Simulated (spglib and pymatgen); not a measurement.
## FeSnF6: one structure

```yaml
crystal:
  lattice:
    - [2.74196, 1.58307, 4.65663]
    - [-2.74196, 1.58307, 4.65663]
    - [0.00000, -3.16614, 4.65663]
  atoms:
    - { symbol: Fe, position: [0.50000, 0.50000, 0.50000] }
    - { symbol: Sn, position: [0.00000, 0.00000, 0.00000] }
    - { symbol: F, position: [0.86289, 0.23883, 0.64987] }
    - { symbol: F, position: [0.13711, 0.76117, 0.35013] }
    - { symbol: F, position: [0.64987, 0.86289, 0.23883] }
    - { symbol: F, position: [0.35013, 0.13711, 0.76117] }
    - { symbol: F, position: [0.23883, 0.64987, 0.86289] }
    - { symbol: F, position: [0.76117, 0.35013, 0.13711] }
```

### Question
Give it as an XYZ file.

### Answer

```xyz
8
Lattice="2.7420 1.5831 4.6566 -2.7420 1.5831 4.6566 0.0000 -3.1661 4.6566" Properties=species:S:1:pos:R:3 pbc="T T T"
Fe     0.0000     0.0000     6.9849
Sn     2.7420     1.5831     4.6566
F      1.7112    -0.3135     8.1565
F     -1.7112     0.3135     5.8134
F     -0.5841     1.6386     8.1565
F      0.5841    -1.6386     5.8134
F     -1.1271    -1.3252     8.1565
F      1.1271     1.3252     5.8134
```

Coordinates from mp-19883 of the Materials Project (computed, not measured). Analysis: spglib and pymatgen, 0.01 Å.
